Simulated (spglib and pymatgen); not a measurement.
# Cs2KAsF6 structure problem

```cif
data_As4Cs8F24K4
_chemical_formula_sum 'K4 Cs8 As4 F24'
_space_group_name_H-M_alt 'Fm-3m'
_space_group_IT_number 225
_space_group_name_Hall '-F 4 2 3'
_cell_length_a 9.41114
_cell_length_b 9.41114
_cell_length_c 9.41114
_cell_angle_alpha 90.000
_cell_angle_beta 90.000
_cell_angle_gamma 90.000
loop_
_atom_site_label
_atom_site_type_symbol
_atom_site_symmetry_multiplicity
_atom_site_Wyckoff_symbol
_atom_site_fract_x
_atom_site_fract_y
_atom_site_fract_z
_atom_site_occupancy
K1 K 4 b 0.50000 0.50000 0.50000 1
Cs1 Cs 8 c 0.25000 0.25000 0.25000 1
As1 As 4 a 0.00000 0.00000 0.00000 1
F1 F 24 e 0.00000 0.00000 0.22150 1
```

### Question
Which lines does a powder of this crystal give with Cu Kα radiation (λ = 1.54184 Å)?

### Answer
Simulated powder pattern, Cu Kα, λ = 1.54184 Å (kinematic, ideal powder, no thermal factors, no anomalous dispersion; the 30 strongest lines at most, above 1 %, up to 2θ = 90°):

```csv
2θ (°),d (Å),I/Imax (%),hkl
16.31,5.434,6.2,(111)
18.86,4.706,8.7,(200)
26.79,3.327,100,(220)
31.53,2.838,1.0,(311)
32.97,2.717,21,(222)
38.25,2.353,38,(400)
42.98,2.104,5.8,(420)
47.32,1.921,40,(422)
50.38,1.811,1.9,(511)+(333)
55.21,1.664,24,(440)
57.98,1.591,1.2,(531)
58.88,1.569,3.3,(442)+(600)
62.41,1.488,20,(620)
65.83,1.419,6.3,(622)
69.16,1.358,7.4,(444)
72.41,1.305,1.2,(640)
75.61,1.258,22,(642)
81.89,1.176,3.4,(800)
84.99,1.141,2.3,(820)+(644)
88.07,1.109,11,(822)+(660)
```

The structure is the DFT-relaxed one (GGA, GGA+U or r2SCAN) of Materials Project entry mp-1113137. Analysis: spglib and pymatgen, 0.01 Å.
